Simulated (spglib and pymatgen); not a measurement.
Cu2As2O7: one structure

This cell was written in a non-standard basis with a shifted origin.

```cif
data_As4Cu4O14
_chemical_formula_sum 'As4 Cu4 O14'
_space_group_name_H-M_alt 'P 1'
_space_group_IT_number 1
_cell_length_a 14.30548
_cell_length_b 5.50416
_cell_length_c 8.21571
_cell_angle_alpha 138.273
_cell_angle_beta 90.000
_cell_angle_gamma 120.745
loop_
_space_group_symop_operation_xyz
  'x, y, z'
loop_
_atom_site_label
_atom_site_type_symbol
_atom_site_fract_x
_atom_site_fract_y
_atom_site_fract_z
_atom_site_occupancy
As1 As 0.49525 0.69562 0.89611 1
As2 As 0.40611 0.30566 0.20113 1
As3 As 0.90611 0.30566 0.72781 1
As4 As 0.99525 0.69562 0.42279 1
Cu1 Cu 0.19109 0.54630 0.51767 1
Cu2 Cu 0.21027 0.45498 0.10625 1
Cu3 Cu 0.71027 0.45498 0.97201 1
Cu4 Cu 0.69109 0.54630 0.65191 1
O1 O 0.56816 0.01774 0.57168 1
O2 O 0.06816 0.01774 0.06934 1
O3 O 0.81016 0.18882 0.82696 1
O4 O 0.45068 0.00064 0.98069 1
O5 O 0.31227 0.04730 0.24460 1
O6 O 0.58909 0.95398 0.19794 1
O7 O 0.81227 0.04730 0.42598 1
O8 O 0.08909 0.95398 0.37932 1
O9 O 0.31016 0.18882 0.98514 1
O10 O 0.09120 0.81246 0.63878 1
O11 O 0.33320 0.98354 0.55458 1
O12 O 0.59120 0.81246 0.79696 1
O13 O 0.83320 0.98354 0.05224 1
O14 O 0.95068 0.00064 0.64323 1
```

Problem. What is the symmetry of this crystal? Give space group, standard cell and sites.

Solution. Monoclinic, point group 2/m, Pearson symbol mS44; the primitive cell holds 22 atoms. Sites, in one of the equivalent choices of origin:

Space group C2/c (No. 15); a = 7.327 Å, b = 8.216 Å, c = 9.865 Å, α = 90.00°, β = 111.78°, γ = 90.00°

```csv
atom,site,symmetry,x,y,z
Cu,8f,1,0.0324,0.3171,0.4904
As,8f,1,0.1971,0.0133,0.7054
O,8f,1,0.1089,0.5012,0.1325
O,8f,1,0.1617,0.1593,0.1116
O,8f,1,0.2654,0.3291,0.3905
O,4e,2,0.0000,0.0813,0.7500
```

Coordinates from mp-554298 of the Materials Project (computed, not measured). (spglib and pymatgen; tolerance 0.01 Å.)
